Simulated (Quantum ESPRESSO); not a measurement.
## Rb₂LiSbCl₆ (changed cell): field gradients at the nuclei

```yaml
crystal:
  lattice:
    - [0.00000, 5.23203, 5.07663]
    - [5.23203, 0.00000, 5.07663]
    - [5.23203, 5.23203, 0.00000]
  atoms:
    - { symbol: Rb, position: [0.75000, 0.75000, 0.75000] }
    - { symbol: Rb, position: [0.25000, 0.25000, 0.25000] }
    - { symbol: Li, position: [0.50000, 0.50000, 0.50000] }
    - { symbol: Sb, position: [0.00000, 0.00000, 0.00000] }
    - { symbol: Cl, position: [0.74688, 0.25312, 0.25312] }
    - { symbol: Cl, position: [0.25312, 0.74688, 0.74688] }
    - { symbol: Cl, position: [0.25312, 0.74688, 0.25312] }
    - { symbol: Cl, position: [0.74688, 0.25312, 0.74688] }
    - { symbol: Cl, position: [0.25879, 0.25879, 0.74121] }
    - { symbol: Cl, position: [0.74121, 0.74121, 0.25879] }
```
The cell was made here from a computed Materials Project entry: strained by -2 % along the cube axis and by +1 % across it, atoms relaxed (PBE without dispersion, pw.x of a modified build of Quantum ESPRESSO, symmetry kept). The parent is Rb2LiSbCl6 in Fm-3m; whether this form has been observed was not checked. Stability against distortions was not tested.

Convention: |Vzz| is the largest principal value, η_Q = (Vxx − Vyy)/Vzz, |C_Q| = |eQVzz/h|. Cores are frozen. Against all-electron runs on small test molecules, this scheme's |Vzz| missed by −3 to −9 % on Cl. The structure is static (0 K, no zero-point motion).

Quadrupole moments taken as inputs (sizes, barn, from the tables of PySCF and pymatgen): ⁸⁵Rb 0.276, ⁷Li 0.0401, ¹²¹Sb 0.543, ³⁵Cl 0.0817.

Q: What do the calculations give at each independent site (field gradients by a PBE PAW density (pw.x of Quantum ESPRESSO, JTH datasets) with the all-electron reconstruction of Petrilli and co-workers, 25 Ha, k-mesh 4×4×4 through Γ)?

A: 
```json
[
 {"site": "Rb (atoms 1, 2)", "site symmetry": "-4m2", "Vzz (10²¹ V/m²)": "under 0.2", "η_Q": "–", "∣C_Q∣ (MHz)": "under 1.3 (⁸⁵Rb)"},
 {"site": "Li (atom 3)", "site symmetry": "4/mmm", "Vzz (10²¹ V/m²)": "under 0.2", "η_Q": "–", "∣C_Q∣ (MHz)": "under 0.19 (⁷Li)"},
 {"site": "Sb (atom 4)", "site symmetry": "4/mmm", "Vzz (10²¹ V/m²)": "under 0.2", "η_Q": "–", "∣C_Q∣ (MHz)": "under 2.6 (¹²¹Sb)"},
 {"site": "Cl1 (atoms 5, 6, 7, 8)", "site symmetry": "m2m", "Vzz (10²¹ V/m²)": "10.82", "η_Q": "0.05", "∣C_Q∣ (MHz)": "21.4 (³⁵Cl)"},
 {"site": "Cl2 (atoms 9, 10)", "site symmetry": "4mm", "Vzz (10²¹ V/m²)": "10.95", "η_Q": "0.00", "∣C_Q∣ (MHz)": "21.6 (³⁵Cl)"}
]
```
